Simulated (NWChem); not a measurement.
# CHF$_{2}$NOSi; SMILES O=C=N[SiH](F)F

```xyz
7

Si    -0.0001     0.8958     0.3822
F     -1.2923     1.5240    -0.3323
F      1.2910     1.5246    -0.3337
N      0.0001    -0.7785     0.1357
C      0.0006    -1.9616    -0.0671
O      0.0009    -3.1088    -0.2545
H      0.0006     1.2470     1.8081
```
Atoms are numbered in this order, from 1.

Program: NWChem. Pople sets run with spherical d functions. STO-3G and 3-21G are far too small for this property and stand as cheap habits. The geometry was optimised at PBE0/def2-SVP. Field at 589 nm.

Problem. Order these runs by computing time, cheapest first, and give rough ratios: B3LYP/STO-3G; B3LYP/def2-SVP; B3LYP/def2-SVPD.

Solution. B3LYP/STO-3G (1), B3LYP/def2-SVP (6), B3LYP/def2-SVPD (20). Ratios are rough, from one shared machine; the cheapest took roughly 6 core-seconds. What differs between the cheapest and the dearest: isotropic polarisability (bohr³) 21.4 → 45.9; anisotropy (bohr³) 27.8 → 32.5.
